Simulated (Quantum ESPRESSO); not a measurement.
Quick settings and what they miss: NaIn₃ (I4/mmm, 4 atoms in the cell)

Self-consistent single point.

```
NaIn3
1.0
    2.36436    -2.36436     4.77405
    2.36436     2.36436     4.77405
   -2.36436    -2.36436     4.77405
Na In
1 3
Direct
  0.00000   0.00000   0.00000
  0.50000   0.25000   0.75000
  0.50000   0.75000   0.25000
  0.00000   0.50000   0.50000
```

Method of the run: PBEsol, GBRV 1.5 ultrasoft (PBESOL) pseudopotentials (plane waves; Quantum ESPRESSO 7.5).

Base settings: ecutwfc = 40 Ry; ecutrho = 200 Ry; occupations = smearing; smearing = mp; degauss = 0.0147 Ry; potentials = {Na: na_pbesol_v1.5.uspp.F.UPF, In: in_pbesol_v1.4.uspp.F.UPF}; K_POINTS = automatic 9 9 9 0 0 0; conv_thr = 1e-10 Ry.

Tight run (finer mesh or higher cutoff; not a proven limit): ecutwfc: 40 Ry → 56 Ry; ecutrho: 200 Ry → 280 Ry; conv_thr: 1e-10 Ry → 7.3e-11 Ry; K_POINTS: automatic 9 9 9 0 0 0 → automatic 13 13 13 0 0 0. It gave Fermi level (on the code's own zero) 7.94 eV; pressure -2.24 GPa.

Quick runs, as changes from the base:
- A: the base itself
- B: ecutwfc: 40 Ry → 24 Ry; ecutrho: 200 Ry → 120 Ry; K_POINTS: automatic 9 9 9 0 0 0 → automatic 6 6 6 1 1 1
- C: ecutwfc: 40 Ry → 20 Ry; ecutrho: 200 Ry → 100 Ry; smearing: mp → gauss; K_POINTS: automatic 9 9 9 0 0 0 → automatic 4 4 4 0 0 0
- D: ecutwfc: 40 Ry → 24 Ry; ecutrho: 200 Ry → 120 Ry; conv_thr: 1e-10 Ry → 7.3e-05 Ry; K_POINTS: automatic 9 9 9 0 0 0 → automatic 1 1 1 0 0 0
- E: ecutwfc: 40 Ry → 20 Ry; ecutrho: 200 Ry → 100 Ry; K_POINTS: automatic 9 9 9 0 0 0 → automatic 2 2 2 1 1 1
- F: ecutwfc: 40 Ry → 28 Ry; ecutrho: 200 Ry → 140 Ry; degauss: 0.0147 Ry → 0.036749 Ry; conv_thr: 1e-10 Ry → 7.3e-06 Ry; pseudopotentials: {Na: na_pbesol_v1.5.uspp.F.UPF, In: in_pbesol_v1.4.uspp.F.UPF} → {Na: na_lda_v1.5.uspp.F.UPF, In: in_lda_v1.4.uspp.F.UPF}; K_POINTS: automatic 9 9 9 0 0 0 → automatic 4 4 4 0 0 0 [LDA (PZ)]

Energies are extrapolated to zero smearing width, which holds to low order in the width alone (under cold and Methfessel-Paxton smearing the free energy itself is taken).

Dashes: time of C, D, E, F, under 30 s; energy of F, another energy zero.

† marks runs with another functional, U, potentials or spin treatment: their distance from the tight run is not a convergence error alone.

The count of work is k-points × plane waves × bands × iterations; it is no time. Core times come from one kind of shared machine and are given to one figure; runs under 30 s give none.

The starting cell comes from a database of computed structures (which also holds hypothetical and non-ambient phases and stackings), without a prior relaxation at this level. Its lattice was rescaled by a random factor within 2.5 % of one.

| run | energy less tight (meV/atom) | pressure less tight (GPa) | count of work / tight | core time / tight (rough) |
|---|---|---|---|---|
| A | 37.2 | -0.68 | 0.23 | 0.3 |
| B | 2242.4 | -85.86 | 0.040 | 0.04 |
| C | 9780.1 | -271.50 | 0.013 | – |
| D | 4738.3 | -71.98 | 0.0011 | – |
| E | 9939.0 | -264.95 | 0.0030 | – |
| F† | – | -20.83 | 0.015 | – |

Among the runs at the tight run's level, the energy misses run from 37.2 to 9939.0 meV/atom.
